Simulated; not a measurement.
**S on Ni(100): change of the work function**

How does S on the hollow site change the work function of Ni(100) as the layer fills?

Program: an electronic-structure code. Level of theory: plane-wave DFT, PBE, built-in PAW. Results are calculated unless marked as measured.

### Step 1. Set-up

The cell holds 4 atoms: 4 Ni. Its edges and angles: a = 2.489 Å, b = 2.489 Å, c = 23.280 Å, α = 90.0°, β = 90.0°, γ = 90.0°. Vacuum lies along c.

### Step 2. The clean slab

The bare slab comes first, as the zero from which every change is counted. The two lowest layers are held at bulk places and the upper ones relax. The dipole correction removes the false field that a one-sided slab makes across the periodic vacuum, so each face gets a flat vacuum level of its own.

Contents of input.yaml:

```yaml
crystal:
  lattice:
    - [2.4890158698, 0.0, 0.0]
    - [0.0, 2.4890158698, 0.0]
    - [0.0, 0.0, 23.28]
  atoms:
    - { symbol: Ni, position: [0.5, 0.5, 0.3865979381], spin: 0.7 }
    - { symbol: Ni, position: [0.0, 0.0, 0.4621993127], spin: 0.7 }
    - { symbol: Ni, position: [0.5, 0.5, 0.5378006873], spin: 0.7 }
    - { symbol: Ni, position: [0.0, 0.0, 0.6134020619], spin: 0.7 }
magnetization:
  spin_polarized: true
kpoints:
  mp_grid: { grid: [12, 12, 1] }
hamiltonian:
  xc: pbe
scf:
  occupations: { method: fermi_dirac, width: 0.1 }
  convergence: { dr2_threshold: 1.0e-08 }
efield:
  axis: 3
  dipole_correction: true
  ramp_position: 0.97
  ramp_width: 0.06
relax:
  f_tol: 0.02
  max_steps: 60
  constraints: [{ sites: [0, 1] }]
output:
  write_potential: true
  write_density: true
  volumetric_format: npy
```

Launch:

```bash
$ dft run input.yaml --threads 4 --pin off --max-ram 16384MiB --backend cpu --events-out ev --progress --plain --runs-dir out
```

Numbers of over 12 decimals in the logs are rounded to 6 here.

The log of the run:

```text
Engine: dft, aarch64-unknown-linux-gnu
Pseudopotentials: kind: paw
Pseudopotential: Ni, paw, valence charge 18, recommended cutoff 420 eV (normal), Ni.paw
Functional definition: PBE
  parameter kappa = 0.804
  parameter beta = 0.066725
  exchange = pbe_x(kappa = kappa, mu = beta*pi^2/3)
  correlation = pbe_c(beta = beta)
Crystal: 4 atoms, lattice volume = 144.224 Å³
Basis set: ecut = 420 eV, 2797 PW (Γ), exchange–correlation on 36×36×320 points (8 copies of the dense FFT grid, shifted against one another)
Bands: 45, of which v1, the nominal top of the filled ones, is band 36 counted from 1 (35 counted from 0)
Symmetry: 8 space group operations
k-points: 28 of 144
Non-local potential: Ni, projectors of the file, l = 0: 3, l = 1: 2, l = 2: 3, l = 3: 1
PAW form: soft (Blöchl's): semilocal exchange-correlation on the pseudo side does not see the compensation charge
PAW one-centre angular grid: Ni, 590 points (default); XC on 64 Gauss nodes
Initial density: superposition of atomic densities (neutral atoms: chi_scale 0, normalization atom)
Starting moments: Σ|m| = 2.8 μB on 4 of 4 sites
Initial wavefunctions: pseudopotential atomic-orbital guess
Functional: x = pbe(κ = 0.804, μ = 0.219515), c = pbe(β = 0.066725)
SCF iter   1: F=—  HF=-23353.273584 eV  |F-HF|=—  |Δ(HF+E_count)|=         —  Δρ=2.27e-2 (↑1.48e-2 ↓2.27e-2)  dr2=3.71e0  dr2_m=2.44e-1  M=2.982 μB ∫|m|=3.119 μB  β_m=1.00  ethr=3.10e-3  p=-0.000 e·Å  D=-6.64e-14 V/Å  ΔV_dip=0.00 eV  dr2_dipole=1.59e-8  V_vac-E_F(+/−)=7.12/7.12 eV  ⟨swp⟩=12.1  Hψ=13190  notcnv=0  defer=20
Mixer restart at iter 1: flushing history
efield: sawtooth ramp at fractional position 0.9700 (set: `efield.ramp_position`, or a place that a band, a saddle search or an elastic batch's reference lends), width 0.0600; the density the first Hamiltonian is built on has a dipole p = -0.000 e·Å; the dipole correction subtracts the counter field D = -6.64e-14 V/Å, which shifts the + side's vacuum level by +0.00 eV against the − side's; the planar-averaged density in the ramp window peaks in size at 2.1e-5 e/Å³
preconditioner: auto → LDOS  [metal: Δε(μ)=0.011 eV  Ē_g=6.947 eV  σ=0.100 eV  W_gap=0.03  n_scr=18 (ndim 8)  ℏωp=19.6 eV  f_vac=0.627  D(μ)=8.52/eV (n_scr^D=84)]
spin=Collinear: LDOS preconditioning applied to the charge; magnetization (m = ρ↑ − ρ↓) channel mixes plain (no charge-response kernel on spin).
SCF iter   2: F=—  HF=-23353.965802 eV  |F-HF|=—  |Δ(HF+E_count)|=   6.92e-1  Δρ=1.21e-2 (↑1.21e-2 ↓9.33e-3)  dr2=7.32e-1  dr2_m=5.55e-3  M=2.942 μB ∫|m|=3.205 μB  β_m=0.33  ethr=3.10e-3  p=-0.000 e·Å  D=-5.03e-4 V/Å  ΔV_dip=0.01 eV  dr2_dipole=3.44e-4  V_vac-E_F(+/−)=6.25/6.24 eV  ⟨swp⟩=2.6  Hψ=4391  notcnv=0  defer=71
density mixer auto → msr1: a metal under ldos (density of states about μ 3.98 of a free-electron gas's, 18 screened modes)
SCF iter   3: F=—  HF=-23355.551918 eV  |F-HF|=—  |Δ(HF+E_count)|=    1.59e0  Δρ=4.88e-3 (↑4.88e-3 ↓4.71e-3)  dr2=1.34e-1  dr2_m=2.77e-3  M=2.939 μB ∫|m|=3.247 μB  β_m=0.46  ethr=1.02e-3  p=0.000 e·Å  D=3.79e-5 V/Å  ΔV_dip=-0.00 eV  dr2_dipole=3.40e-4  V_vac-E_F(+/−)=5.73/5.73 eV  ⟨swp⟩=3.0  Hψ=4152  notcnv=0  defer=71
SCF iter   4: F=—  HF=-23356.854318 eV  |F-HF|=—  |Δ(HF+E_count)|=         —  Δρ=5.23e-3 (↑4.55e-3 ↓5.23e-3)  dr2=8.94e-2  dr2_m=2.31e-3  M=2.908 μB ∫|m|=3.268 μB  β_m=0.46  ethr=1.86e-4  p=0.000 e·Å  D=3.25e-4 V/Å  ΔV_dip=-0.01 eV  dr2_dipole=2.72e-4  V_vac-E_F(+/−)=5.25/5.26 eV  ⟨swp⟩=3.1  Hψ=4802  notcnv=0  defer=73
SCF iter   5: F=—  HF=-23357.159715 eV  |F-HF|=—  |Δ(HF+E_count)|=   3.05e-1  Δρ=4.07e-3 (↑1.37e-3 ↓4.07e-3)  dr2=2.79e-2  dr2_m=4.11e-3  M=2.834 μB ∫|m|=3.203 μB  β_m=0.73  ethr=1.24e-4  p=0.000 e·Å  D=4.54e-4 V/Å  ΔV_dip=-0.01 eV  dr2_dipole=8.32e-6  V_vac-E_F(+/−)=5.09/5.10 eV  ⟨swp⟩=2.2  Hψ=4058  notcnv=0  defer=82
SCF iter   6: F=—  HF=-23357.242206 eV  |F-HF|=—  |Δ(HF+E_count)|=   8.25e-2  Δρ=3.24e-3 (↑1.11e-3 ↓3.24e-3)  dr2=1.63e-2  dr2_m=1.92e-3  M=2.757 μB ∫|m|=3.129 μB  β_m=0.87  ethr=3.88e-5  p=0.000 e·Å  D=5.28e-6 V/Å  ΔV_dip=-0.00 eV  dr2_dipole=5.76e-6  V_vac-E_F(+/−)=4.96/4.96 eV  ⟨swp⟩=2.1  Hψ=4145  notcnv=0  defer=90
SCF iter   7: F=—  HF=-23357.242451 eV  |F-HF|=—  |Δ(HF+E_count)|=   2.45e-4  Δρ=1.82e-3 (↑1.56e-3 ↓1.82e-3)  dr2=9.87e-3  dr2_m=8.37e-5  M=2.755 μB ∫|m|=3.127 μB  β_m=0.66  ethr=2.26e-5  p=0.000 e·Å  D=3.27e-4 V/Å  ΔV_dip=-0.01 eV  dr2_dipole=7.54e-5  V_vac-E_F(+/−)=4.88/4.89 eV  ⟨swp⟩=2.4  Hψ=4725  notcnv=0  defer=98
SCF iter   8: F=—  HF=-23357.240247 eV  |F-HF|=—  |Δ(HF+E_count)|=   2.20e-3  Δρ=2.55e-4 (↑1.49e-4 ↓2.55e-4)  dr2=1.70e-4  dr2_m=2.56e-5  M=2.755 μB ∫|m|=3.126 μB  β_m=0.74  ethr=1.37e-5  p=-0.000 e·Å  D=-1.23e-5 V/Å  ΔV_dip=0.00 eV  dr2_dipole=2.02e-6  V_vac-E_F(+/−)=4.91/4.91 eV  ⟨swp⟩=2.0  Hψ=3863  notcnv=0  defer=95
SCF iter   9: F=—  HF=-23357.240285 eV  |F-HF|=—  |Δ(HF+E_count)|=   3.76e-5  Δρ=2.28e-4 (↑1.75e-4 ↓2.28e-4)  dr2=8.95e-5  dr2_m=2.42e-5  M=2.752 μB ∫|m|=3.123 μB  β_m=0.72  ethr=2.35e-7  p=0.000 e·Å  D=1.30e-4 V/Å  ΔV_dip=-0.00 eV  dr2_dipole=5.69e-6  V_vac-E_F(+/−)=4.89/4.89 eV  ⟨swp⟩=3.1  Hψ=5271  notcnv=0  defer=95
SCF iter  10: F=—  HF=-23357.240274 eV  |F-HF|=—  |Δ(HF+E_count)|=   1.09e-5  Δρ=1.36e-4 (↑1.03e-4 ↓1.36e-4)  dr2=4.25e-5  dr2_m=4.06e-6  M=2.751 μB ∫|m|=3.123 μB  β_m=0.67  ethr=1.24e-7  p=-0.000 e·Å  D=-5.54e-5 V/Å  ΔV_dip=0.00 eV  dr2_dipole=1.87e-7  V_vac-E_F(+/−)=4.88/4.88 eV  ⟨swp⟩=2.4  Hψ=4528  notcnv=0  defer=95
SCF iter  11: F=—  HF=-23357.240265 eV  |F-HF|=—  |Δ(HF+E_count)|=   9.06e-6  Δρ=4.36e-5 (↑3.22e-5 ↓4.36e-5)  dr2=6.02e-6  dr2_m=2.16e-7  M=2.751 μB ∫|m|=3.123 μB  β_m=0.74  ethr=5.90e-8  p=-0.000 e·Å  D=-1.22e-5 V/Å  ΔV_dip=0.00 eV  dr2_dipole=2.13e-7  V_vac-E_F(+/−)=4.88/4.88 eV  ⟨swp⟩=2.1  Hψ=3389  notcnv=0  defer=95
SCF iter  12: F=—  HF=-23357.240265 eV  |F-HF|=—  |Δ(HF+E_count)|=   8.11e-7  Δρ=7.83e-6 (↑5.13e-6 ↓7.83e-6)  dr2=2.13e-7  dr2_m=3.28e-8  M=2.751 μB ∫|m|=3.123 μB  β_m=0.71  ethr=8.36e-9  p=-0.000 e·Å  D=-6.07e-7 V/Å  ΔV_dip=0.00 eV  dr2_dipole=4.93e-9  V_vac-E_F(+/−)=4.88/4.88 eV  ⟨swp⟩=2.5  Hψ=4576  notcnv=0  defer=95
SCF iter  13: F=—  HF=-23357.240266 eV  |F-HF|=—  |Δ(HF+E_count)|=   2.53e-7  Δρ=4.72e-6 (↑3.25e-6 ↓4.72e-6)  dr2=1.06e-8  dr2_m=1.72e-8  M=2.751 μB ∫|m|=3.123 μB  β_m=0.85  ethr=2.96e-10  p=-0.000 e·Å  D=-1.92e-7 V/Å  ΔV_dip=0.00 eV  dr2_dipole=6.69e-11  V_vac-E_F(+/−)=4.88/4.88 eV  ⟨swp⟩=2.6  Hψ=4081  notcnv=0  defer=95
[...]
spin=Collinear: LDOS preconditioning applied to the charge; magnetization (m = ρ↑ − ρ↓) channel mixes plain (no charge-response kernel on spin).
SCF iter   2: F=—  HF=-23357.251606 eV  |F-HF|=—  |Δ(HF+E_count)|=   2.08e-3  Δρ=4.93e-4 (↑4.93e-4 ↓4.31e-4)  dr2=2.42e-3  dr2_m=1.26e-5  M=2.753 μB ∫|m|=3.125 μB  β_m=0.33  ethr=1.74e-5  p=0.001 e·Å  D=8.92e-4 V/Å  ΔV_dip=-0.02 eV  dr2_dipole=6.01e-4  V_vac-E_F(+/−)=4.85/4.87 eV  ⟨swp⟩=2.0  Hψ=4020  notcnv=0  defer=97
density mixer auto → msr1: a metal under ldos (density of states about μ 3.61 of a free-electron gas's, 18 screened modes)
SCF iter   3: F=—  HF=-23357.251435 eV  |F-HF|=—  |Δ(HF+E_count)|=   1.70e-4  Δρ=4.88e-4 (↑4.88e-4 ↓2.49e-4)  dr2=7.45e-4  dr2_m=9.23e-5  M=2.753 μB ∫|m|=3.125 μB  β_m=0.45  ethr=3.36e-6  p=0.001 e·Å  D=1.05e-3 V/Å  ΔV_dip=-0.02 eV  dr2_dipole=1.32e-4  V_vac-E_F(+/−)=4.85/4.87 eV  ⟨swp⟩=1.7  Hψ=2899  notcnv=0  defer=97
SCF iter   4: F=—  HF=-23357.251505 eV  |F-HF|=—  |Δ(HF+E_count)|=   7.03e-5  Δρ=2.40e-4 (↑2.32e-4 ↓2.40e-4)  dr2=9.17e-5  dr2_m=6.34e-5  M=2.751 μB ∫|m|=3.123 μB  β_m=0.53  ethr=1.03e-6  p=0.000 e·Å  D=5.67e-4 V/Å  ΔV_dip=-0.01 eV  dr2_dipole=1.16e-5  V_vac-E_F(+/−)=4.86/4.88 eV  ⟨swp⟩=1.7  Hψ=3009  notcnv=0  defer=97
SCF iter   5: F=—  HF=-23357.251553 eV  |F-HF|=—  |Δ(HF+E_count)|=   4.73e-5  Δρ=1.13e-4 (↑1.13e-4 ↓1.13e-4)  dr2=1.01e-5  dr2_m=1.59e-5  M=2.750 μB ∫|m|=3.121 μB  β_m=0.77  ethr=1.27e-7  p=0.000 e·Å  D=2.75e-4 V/Å  ΔV_dip=-0.01 eV  dr2_dipole=3.83e-6  V_vac-E_F(+/−)=4.88/4.88 eV  ⟨swp⟩=2.0  Hψ=4028  notcnv=0  defer=97
SCF iter   6: F=—  HF=-23357.251569 eV  |F-HF|=—  |Δ(HF+E_count)|=   1.68e-5  Δρ=7.85e-5 (↑5.67e-5 ↓7.85e-5)  dr2=3.06e-5  dr2_m=6.48e-7  M=2.749 μB ∫|m|=3.121 μB  β_m=0.66  ethr=1.40e-8  p=0.000 e·Å  D=1.79e-5 V/Å  ΔV_dip=-0.00 eV  dr2_dipole=5.26e-6  V_vac-E_F(+/−)=4.88/4.88 eV  ⟨swp⟩=2.9  Hψ=5168  notcnv=0  defer=97
SCF iter   7: F=—  HF=-23357.251567 eV  |F-HF|=—  |Δ(HF+E_count)|=   2.72e-6  Δρ=2.43e-5 (↑2.43e-5 ↓2.06e-5)  dr2=3.46e-6  dr2_m=1.90e-7  M=2.749 μB ∫|m|=3.120 μB  β_m=0.58  ethr=1.40e-8  p=0.000 e·Å  D=3.63e-5 V/Å  ΔV_dip=-0.00 eV  dr2_dipole=8.58e-7  V_vac-E_F(+/−)=4.88/4.88 eV  ⟨swp⟩=2.1  Hψ=4407  notcnv=0  defer=97
SCF iter   8: F=—  HF=-23357.251567 eV  |F-HF|=—  |Δ(HF+E_count)|=   1.71e-7  Δρ=1.64e-5 (↑7.45e-6 ↓1.64e-5)  dr2=4.31e-7  dr2_m=7.83e-8  M=2.749 μB ∫|m|=3.120 μB  β_m=0.56  ethr=4.80e-9  p=0.000 e·Å  D=4.07e-5 V/Å  ΔV_dip=-0.00 eV  dr2_dipole=1.86e-8  V_vac-E_F(+/−)=4.88/4.88 eV  ⟨swp⟩=2.3  Hψ=3810  notcnv=0  defer=97
SCF iter   9: F=—  HF=-23357.251567 eV  |F-HF|=—  |Δ(HF+E_count)|=   2.09e-7  Δρ=6.24e-6 (↑6.24e-6 ↓6.00e-6)  dr2=8.28e-8  dr2_m=2.06e-8  M=2.748 μB ∫|m|=3.120 μB  β_m=0.54  ethr=5.99e-10  p=0.000 e·Å  D=3.78e-5 V/Å  ΔV_dip=-0.00 eV  dr2_dipole=2.72e-9  V_vac-E_F(+/−)=4.88/4.88 eV  ⟨swp⟩=2.8  Hψ=4699  notcnv=0  defer=97
SCF iter  10: F=—  HF=-23357.251567 eV  |F-HF|=—  |Δ(HF+E_count)|=   6.34e-9  Δρ=4.09e-6 (↑1.47e-6 ↓4.09e-6)  dr2=1.12e-8  dr2_m=8.04e-9  M=2.748 μB ∫|m|=3.120 μB  β_m=0.58  ethr=1.15e-10  p=0.000 e·Å  D=4.37e-5 V/Å  ΔV_dip=-0.00 eV  dr2_dipole=1.51e-10  V_vac-E_F(+/−)=4.88/4.88 eV  ⟨swp⟩=2.6  Hψ=4378  notcnv=0  defer=97
SCF iter  11: F=—  HF=-23357.251567 eV  |F-HF|=—  |Δ(HF+E_count)|=   2.99e-8  Δρ=1.39e-6 (↑1.36e-6 ↓1.39e-6)  dr2=4.68e-9  dr2_m=1.47e-9  M=2.748 μB ∫|m|=3.120 μB  β_m=0.55  ethr=1.56e-11  p=0.000 e·Å  D=4.29e-5 V/Å  ΔV_dip=-0.00 eV  dr2_dipole=9.23e-10  V_vac-E_F(+/−)=4.88/4.88 eV  ⟨swp⟩=2.4  Hψ=4299  notcnv=0  defer=97
SCF iter  12: F=-23357.251567 eV  HF=-23357.251567 eV  |F-HF|=5.46e-10  |Δ(HF+E_count)|=  4.22e-10  Δρ=7.51e-7 (↑2.52e-7 ↓7.51e-7)  dr2=3.17e-9  dr2_m=1.71e-10  M=2.748 μB ∫|m|=3.120 μB  ethr=6.50e-12  p=0.000 e·Å  D=4.46e-5 V/Å  ΔV_dip=-0.00 eV  dr2_dipole=5.60e-10  V_vac-E_F(+/−)=4.88/4.88 eV  ⟨swp⟩=6.8  Hψ=16903  notcnv=0
SCF 3 converged in 12 iterations: F = -23357.251567 eV  dr2 = 3.17e-9
  greatest PAW one-centre occupation: 1.001 electrons in one spin orbital (limit 2), on the Ni atom at site 3 (counted from 0), in its partial waves of l = 1
relax step   3: F+E_penalty+E_count = -23357.25156682 eV  Δ(F+E_penalty+E_count) = -4.782e-3 eV  max|allowed force component| = 1.641e-2 eV/Å  Δτ_max = 0.0268 Å  (12 SCF iters, accepted)
NSCF: frozen V_eff on 28 k-points
the band table was solved once a step of the walk had ended and its energy, with any forces and stress, was formed, with the checks that follow a solve (14613 applications of the Hamiltonian). They found nothing against the state; the energy, forces and stress were not computed again (output.eigenvalues in the input reference)
WARN: The output density's exchange-correlation potential varies sharply where the density is thin. Do not read a vacuum level from v_tot or v_xc, or from such a field of the output density. On a cell that repeats whose density bears no net charge and no dipole along the vacuum's axis use v_es (v_loc + v_h of the components); under efield.dipole_correction with no amplitude use v_es + v_field, which holds any externa [...]
SCF converged after 12 iterations
Magnetization: 2.7484 μB (37.3742 up, 34.6258 down)
Absolute magnetization: 3.1226 μB (∫|ρ↑−ρ↓|, with the PAW one-centre terms)
Spin contamination: 0.0390 ħ² per cell (⟨S²⟩ above its minimum at these occupations)
Per-site moments (μB) at R_I (Å): [(0.762882, 1.026719), (0.693008, 1.026719), (0.696430, 1.007501), (0.757957, 1.007501)]
Free energy (F): -23357.251567 eV
Harris-Foulkes:  -23357.251567 eV  (|F-HF|=5.46e-10)
Internal energy: -23357.011351 eV  (E = F + TS)
E sigma→0 (E₀):  -23357.131459 eV
Entropy (-TS):   -0.240216 eV (-60.054 meV/atom)
Fermi energy:    2.140071 eV
Dipole field:    D = 0.000007 V/Å  (p = 0.000006 e·Å, saw-weighted, corrected)
Work function:   Φ+ = 4.8828 eV   Φ− = 4.8830 eV
Levels:          The Fermi level and band energies are counted from a zero that moves with the ramp; work functions are not
--- Per-component energies (eV) ---
  E_band       = -2276.906321
  E_kinetic    = 1125.839521
  E_local      = -160320.726058  (includes V_loc(G=0)·N_el)
  E_nonlocal   = 2550.732742
  E_hartree    = 78456.156364
  E_xc         = -335.347096
  E_vxc        = -432.080370  (∫ρ·V_xc dr)
  E_paw        = -6525.524441  (= ΣΔE_a)
  E_vpaw       = -2112.983663  (= ΣTr[D̂ρ^β])
  E_aug_tail   = 0.002110  (compensation charges beyond the density's cutoff)
  E_efield     = 0.000000  (sawtooth field / dipole correction)
  E_vefield    = 0.000003  (∫n·V_field dr)
  E_ewald      = 61691.855507
  E_smearing   = -0.240216  (= −TS)
  E_closure    = 0.000000  (closes the sum)
  Σ components = -23357.251567   (vs F -23357.251567, Δ=0.00e0)
--- Forces (eV/Å), atoms counted from 1 ---
  atom   1  Ni    -0.00000000     0.00000000     0.33191270
  atom   2  Ni    -0.00000000     0.00000000    -0.32933477
  atom   3  Ni    -0.00000000     0.00000000    -0.01641471
  atom   4  Ni     0.00000000     0.00000000     0.01384867
  max |Σ_I F_I| component: 1.19e-5 eV/Å
--- Band table (eV; the first three rows and the last of 56) ---
  k-point 0 ↑: bands = [... 32 lower, 1.1728, 1.2119, 1.2119, 1.4613, 1.5649, 1.5845, 1.5845, 2.2601, ... 5 higher]
  k-point 1 ↑: bands = [... 32 lower, 0.9720, 1.0134, 1.3137, 1.3535, 1.3948, 1.5289, 1.6083, 2.6289, ... 5 higher]
  k-point 2 ↑: bands = [... 32 lower, 0.8601, 0.8667, 1.2735, 1.3092, 1.4367, 1.5181, 1.6057, 3.3597, ... 5 higher]
  k-point 27 ↓: bands = [... 32 lower, 2.4956, 2.5557, 2.7827, 2.8183, 5.6265, 5.6265, 8.0826, 8.0826, ... 5 higher]
--- Relaxed structure (3 steps of the walk, 3 accepted, 0 SCFs on fresh bases) ---
  F+E_penalty+E_count = -23357.25156682 eV   max|allowed force component| = 1.641e-2 eV/Å
  atoms:
    - { symbol: Ni, position: [0.5, 0.5, 0.386598] }
    - { symbol: Ni, position: [0.0, 0.0, 0.4621993127] }
    - { symbol: Ni, position: [0.5, 0.5, 0.538752] }
    - { symbol: Ni, position: [0, 0.0, 0.611496] }
```

Wall time 45 s (4 threads of Arm Neoverse V1, shared host); peak memory 0.6 GiB.

The steps of the relaxation:

```tsv
step	energy less that of the first step (eV)	largest force component (eV/Å)
1	0.0000	0.3940
2	-0.0065	0.2673
3	-0.0113	0.0164
```

The run keeps the 8 symmetry operations that it works with, so distortions that break them were not tested.

The atoms that moved most (Å):

```tsv
atom	dx	dy	dz	length
Ni4	0.000	0.000	-0.044	0.044
Ni3	0.000	0.000	0.022	0.022
```

Final coordinates:

```xyz
4
Lattice="2.4890 0.0000 0.0000 0.0000 2.4890 0.0000 0.0000 0.0000 23.2800" Properties=species:S:1:pos:R:3
Ni    1.2445    1.2445    9.0000
Ni    0.0000    0.0000   10.7600
Ni    1.2445    1.2445   12.5421
Ni    0.0000    0.0000   14.2356
```

This step gave:

```
energy at zero smearing   : -23357.1315 eV
total moment              : 2.748 μB
site moments              : 0.7629, 0.6930, 0.6964, 0.7580 μB
work function, upper face : 4.883 eV
dipole along the normal   : 5.64e-6 e·Å
```

Running mean over 1.76 Å of the planar mean; the ramp of the sawtooth is left out. The electron's electrostatic potential energy less the Fermi level by z:

```tsv
z (Å)	electron's electrostatic potential energy less the Fermi level (eV)
3.0	4.88
3.5	4.88
4.0	4.88
4.5	4.88
5.0	4.88
5.5	4.87
6.0	4.84
6.5	4.74
7.0	4.38
7.5	2.92
8.0	-1.70
8.5	-7.37
9.0	-9.86
9.5	-10.2
10.0	-10.3
10.5	-10.3
11.0	-10.3
11.5	-10.1
12.0	-10.2
12.5	-10.4
13.0	-10.9
13.5	-11.0
14.0	-10.5
14.5	-9.08
15.0	-4.60
15.5	1.15
16.0	3.97
16.5	4.63
17.0	4.81
17.5	4.86
18.0	4.88
18.5	4.88
19.0	4.88
19.5	4.88
20.0	4.88
```

Site moment by atom:

```tsv
atom	site moment (μB)
Ni1	0.763
Ni2	0.693
Ni3	0.696
Ni4	0.758
```

The relaxation took 3 steps and lowered the energy by 0.011 eV; the largest force on the free atoms ends at 0.016 eV/Å.

The work function of the upper face is 4.88 eV.

(Continued in part 2 of 4.)

[Logs are printed without paths, hosts, clocks, repeated set-up lines and the standing remarks that a program may print on its own settings, such as how far it seeks lower states.]

[Hosts, paths, dates, database ids (printed as entryN), source tags and the programs' standing remarks are cut or masked in the printed files.]

[Maps of the electrostatic potential energy from the program leave out the sawtooth potential of an applied field or a dipole correction, so their vacuum need not be flat; planar profiles and work functions include it.]
